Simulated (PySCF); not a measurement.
Gas-phase reaction: As + 3 H → AsH3

Computed with PySCF and rigid-rotor harmonic-oscillator thermochemistry at 1 bar. † marks an energy on the PBE0/def2-TZVP geometry and frequencies; other levels use their own. MP2 freezes the core. Open shells (unrestricted): As (multiplicity 4), H (multiplicity 2); the rest are closed-shell singlets. As: all electrons, no relativistic terms. MP2 isn't extrapolated to the basis-set limit.

MP2/def2-SVP† gives ΔH°(298 K) = -768 kJ.

### Question
What do ωB97X-V/def2-TZVP†, PBE0/def2-TZVP, PBE0/def2-QZVP† give?

### Answer
ωB97X-V/def2-TZVP†: -897 kJ; PBE0/def2-TZVP: -857 kJ; PBE0/def2-QZVP†: -857 kJ. For scale, ΔH°(298 K) is -768 kJ at this level, -878 kJ at ωB97M-V/def2-TZVP†, and runs from -1007 to -562 kJ over the 19 levels computed.
